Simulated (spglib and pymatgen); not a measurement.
# Ta3SeI7: a form to analyse

```
CELL_PARAMETERS angstrom
      7.64371     0.00000     0.00000
     -3.82185     6.61965     0.00000
      0.00000     0.00000    14.83595
ATOMIC_POSITIONS crystal
  Ta 0.87025 0.74050 0.25016
  Ta 0.12975 0.87025 0.75016
  Ta 0.25950 0.12975 0.25016
  Ta 0.12975 0.25950 0.75016
  Ta 0.87025 0.12975 0.25016
  Ta 0.74050 0.87025 0.75016
  Se 0.00000 0.00000 0.37760
  Se 0.00000 0.00000 0.87760
  I  0.99587 0.49794 0.85440
  I  0.49794 0.99587 0.35440
  I  0.50206 0.49794 0.85440
  I  0.00413 0.50206 0.35440
  I  0.50206 0.00413 0.85440
  I  0.49794 0.50206 0.35440
  I  0.66667 0.33333 0.15395
  I  0.33333 0.66667 0.65395
  I  0.16780 0.33561 0.12376
  I  0.83220 0.16780 0.62376
  I  0.66439 0.83220 0.12376
  I  0.83220 0.66439 0.62376
  I  0.16780 0.83220 0.12376
  I  0.33561 0.16780 0.62376
```

**Question.** Give the reciprocal lattice vectors (with 2π) and the volume of the Brillouin zone.

**Answer.** rows in 1/Å:
```
0.8220  0.4746  0.0000
0.0000  0.9492  0.0000
0.0000  0.0000  0.4235
```

Zone volume 0.3304 Å⁻³.

**Question.** Reduce the Γ-centred 4×4×2 Monkhorst–Pack mesh by symmetry and time reversal: how many points are left?

**Answer.** 8 of 32.

Structure: Materials Project mp-29116, relaxed with DFT. Analysis: spglib and pymatgen, 0.01 Å.
